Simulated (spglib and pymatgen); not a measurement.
# Sr3Ca(ClF)4 in P4mm

Space group P4mm (No. 99); a = 4.116 Å, b = 4.116 Å, c = 14.051 Å, α = 90.00°, β = 90.00°, γ = 90.00°

| atom | site | symmetry | x | y | z |
|---|---|---|---|---|---|
| Sr | 1b | 4mm | 0.5000 | 0.5000 | 0.8999 |
| Sr | 1a | 4mm | 0.0000 | 0.0000 | 0.1065 |
| Sr | 1a | 4mm | 0.0000 | 0.0000 | 0.5955 |
| Ca | 1b | 4mm | 0.5000 | 0.5000 | 0.4035 |
| Cl | 1b | 4mm | 0.5000 | 0.5000 | 0.1865 |
| Cl | 1b | 4mm | 0.5000 | 0.5000 | 0.6732 |
| Cl | 1a | 4mm | 0.0000 | 0.0000 | 0.3267 |
| Cl | 1a | 4mm | 0.0000 | 0.0000 | 0.8182 |
| F | 2c | 2mm. | 0.0000 | 0.5000 | 0.0019 |
| F | 2c | 2mm. | 0.0000 | 0.5000 | 0.4931 |

The cell is strained by -3 % along [111]; perpendicular directions and fractional coordinates are kept.

Question: Which space group has the crystal after this change?

Answer: Monoclinic, point group m (order 2, from 8), Pearson symbol mS24. (No energy is implied.) Sites in one of the equivalent settings:

Space group Cm (No. 8); a = 5.7962 Å, b = 5.8215 Å, c = 13.6923 Å, α = 90.00°, β = 91.23°, γ = 90.00°

| atom | site | symmetry | x | y | z |
|---|---|---|---|---|---|
| Sr | 2a | m | 0.0000 | 0.5000 | 0.8999 |
| Sr | 2a | m | 0.0000 | 0.0000 | 0.1065 |
| Sr | 2a | m | 0.0000 | 0.0000 | 0.5955 |
| Ca | 2a | m | 0.0000 | 0.5000 | 0.4035 |
| Cl | 2a | m | 0.0000 | 0.5000 | 0.1865 |
| Cl | 2a | m | 0.0000 | 0.5000 | 0.6732 |
| Cl | 2a | m | 0.0000 | 0.0000 | 0.3267 |
| Cl | 2a | m | 0.0000 | 0.0000 | 0.8182 |
| F | 4b | 1 | 0.2500 | 0.2500 | 0.0019 |
| F | 4b | 1 | 0.2500 | 0.2500 | 0.4931 |

Structure: Materials Project mp-1218392, relaxed with DFT. Worked out with spglib and pymatgen to 0.01 Å.
